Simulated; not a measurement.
Converging the k-point mesh: Ba2HfS4 (I4mm, 7 atoms in the cell)

```
CELL_PARAMETERS angstrom
     -2.48101     2.48101     7.95029
      2.48101    -2.48101     7.95029
      2.48101     2.48101    -7.95029
ATOMIC_POSITIONS crystal
  Ba 0.36095 0.36095 0.00000
  Ba 0.64220 0.64220 0.00000
  Hf 0.00000 0.00000 0.00000
  S  0.50000 0.00000 0.50000
  S  0.00000 0.50000 0.50000
  S  0.83864 0.83864 0.00000
  S  0.16136 0.16136 0.00000
```

Level of theory: PBEsol, default PAW files made with PBE (plane waves).

Base settings: basis.ecutwfc = 420 eV; kpoints.mp_grid.grid = 7 7 7; hamiltonian.xc = pbesol; hamiltonian.pseudopotentials = {kind: paw} (the program's default PAW files); scf.occupations.method = fermi_dirac; scf.occupations.width = 0.05 eV.

The second cell is the first with its lattice scaled by 0.98.

Only quantities that move along the ladder and can be compared are tabulated.

The count of work is k-points × plane waves × bands × iterations; it is no time. Core times come from one kind of shared machine, to one figure; runs under 30 s give none.

The starting cell comes from a database of computed structures (which also holds hypothetical and non-ambient phases and stackings), without a prior relaxation at this level. Its lattice was rescaled by up to half a per cent. One atom was moved a little off its site on purpose. Spin-orbit coupling is off. The program's pressure includes its estimate of the finite-basis (Pulay) stress.

```tsv
kpoints.mp_grid.grid	free energy less the last step's (meV/atom)	energy of the compressed cell less the first (meV/atom)	pressure (GPa)	largest difference of a force vector from the last step's (eV/Å)	gap on the mesh (eV)	count of work / last	core time / last (rough)
2 2 2	71.87	-0.56	-1.99	0.107	0.714	0.0062	–
3 3 3	11.69	-7.50	-2.58	0.021	0.869	0.0094	–
4 4 4	2.69	-8.69	-2.68	0.007	0.746	0.020	–
5 5 5	0.63	-9.03	-2.71	0.001	0.817	0.028	–
6 6 6	0.15	-9.13	-2.72	0.000	0.754	0.047	–
7 7 7	0.04	-9.16	-2.72	0.000	0.788	0.062	–
8 8 8	0.01	-9.17	-2.72	0.000	0.755	0.092	0.09
9 9 9	0.00	-9.17	-2.72	0.000	0.776	0.12	0.1
10 10 10	0.00	-9.17	-2.72	0.000	0.755	0.16	0.1
11 11 11	0.00	-9.17	-2.72	0.000	0.769	0.20	0.2
12 12 12	0.00	-9.17	-2.72	0.000	0.755	0.25	0.3
13 13 13	0.00	-9.17	-2.72	0.000	0.765	0.31	0.3
15 15 15	0.00	-9.17	-2.72	0.000	0.763	0.45	0.5
17 17 17	0.00	-9.17	-2.72	0.000	0.761	0.63	0.9
18 18 18	0.00	-9.17	-2.72	0.000	0.755	0.75	0.5
20 20 20	0.00	-9.17	-2.72	0.000	0.755	1.0	1
```

Coarsest kpoints.mp_grid.grid that holds the energy of the compressed cell less the first within 0.2 meV/atom of the last step, with all finer ones: 5 5 5, at 0.028 of the last step's count of work; the step before is off by 0.48 meV/atom.

Coarsest kpoints.mp_grid.grid that holds the free energy within 1 meV/atom of the last step, with all finer ones: 5 5 5, at 0.028 of the last step's count of work; the step before is off by 2.7 meV/atom.

Coarsest kpoints.mp_grid.grid that holds the pressure within 0.05 GPa of the last step, with all finer ones: 4 4 4, at 0.020 of the last step's count of work; the step before is off by 0.14 GPa.

The energy difference between the two cells stays within 1 meV/atom of the last step's from 4 4 4 on, the total only from 5 5 5 on: much of the error is common to both cells and cancels.

The gap on the mesh jumps up and down from mesh to mesh; it is no smooth measure of convergence.

Keys are those of the program.
